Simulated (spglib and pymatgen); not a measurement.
# PrCdCu: a form to analyse

PrCdCu: hexagonal, a = 7.6389 Å, b = 7.6389 Å, c = 4.0283 Å, α = 90.00°, β = 90.00°, γ = 120.00°.

Q: Compute d for (-1 3 1) and (0 -1 2) and their interplanar angle.

A: d(-1 3 1) = 2.124 Å, d(0 -1 2) = 1.927 Å, angle between normals 74.3°; both lie in the zone [721].

Q: Give the spacings of the planes (1 1 -2) and (0 -2 3) and the angle between them.

A: d(1 1 -2) = 1.782 Å, d(0 -2 3) = 1.244 Å, angle between normals 166.3°; both lie in the zone [-1 -3 -2].

Q: Compute d for (2 1 -2) and (-2 3 1) and their interplanar angle.

A: d(2 1 -2) = 1.569 Å, d(-2 3 1) = 2.124 Å, angle between normals 109.5°; both lie in the zone [728].

Coordinates from mp-1084809 of the Materials Project (computed, not measured). Analysis: spglib and pymatgen, 0.01 Å.
